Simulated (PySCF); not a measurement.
Gas-phase reaction: 2 BBr3 + 3 F2 ⇌ 3 Br2 + 2 BF3

Energies from PySCF (xtb for GFN2), thermal terms from the rigid-rotor harmonic-oscillator model, ideal gas at 1 bar. † marks an energy on the PBE0/def2-TZVP geometry and frequencies; other levels use their own. MP2 and CCSD(T) freeze the core. All species are closed-shell singlets. Br: all electrons, no relativistic terms. MP2 isn't extrapolated to the basis-set limit; its ΔH°(298 K) is -1755.8 kJ in def2-SVP and -1760.2 kJ in def2-TZVPP. CCSD(T) isn't extrapolated to the basis-set limit; its ΔH°(298 K) is -1713.0 kJ in def2-SVP and -1724.7 kJ in def2-TZVPP. The harmonic model lacks anharmonicity and excited electronic states, which grow with temperature; levels with a mode under 35 cm⁻¹ are left out.

ΔH° and ΔS° at 298 K: BLYP/def2-TZVP† -1718 kJ, -10 J/K; CCSD(T)/def2-TZVPP† -1725 kJ, -10 J/K; GFN2-xTB -1478 kJ, -10 J/K; MP2/def2-TZVPP† -1760 kJ, -10 J/K.

Q: With the heat capacities included, give log10 K (1 bar) at 500, 800, 1000, 1800, 2000 K from BLYP/def2-TZVP†, CCSD(T)/def2-TZVPP†, GFN2-xTB, MP2/def2-TZVPP†.

A: 
```json
[
 {"T (K)": "500", "BLYP/def2-TZVP†": "178.9", "CCSD(T)/def2-TZVPP†": "179.6", "GFN2-xTB": "153.8", "MP2/def2-TZVPP†": "183.3"},
 {"T (K)": "800", "BLYP/def2-TZVP†": "111.4", "CCSD(T)/def2-TZVPP†": "111.8", "GFN2-xTB": "95.6", "MP2/def2-TZVPP†": "114.1"},
 {"T (K)": "1000", "BLYP/def2-TZVP†": "88.9", "CCSD(T)/def2-TZVPP†": "89.2", "GFN2-xTB": "76.2", "MP2/def2-TZVPP†": "91.1"},
 {"T (K)": "1800", "BLYP/def2-TZVP†": "48.8", "CCSD(T)/def2-TZVPP†": "48.9", "GFN2-xTB": "41.6", "MP2/def2-TZVPP†": "50.0"},
 {"T (K)": "2000", "BLYP/def2-TZVP†": "43.7", "CCSD(T)/def2-TZVPP†": "43.9", "GFN2-xTB": "37.3", "MP2/def2-TZVPP†": "44.8"}
]
```
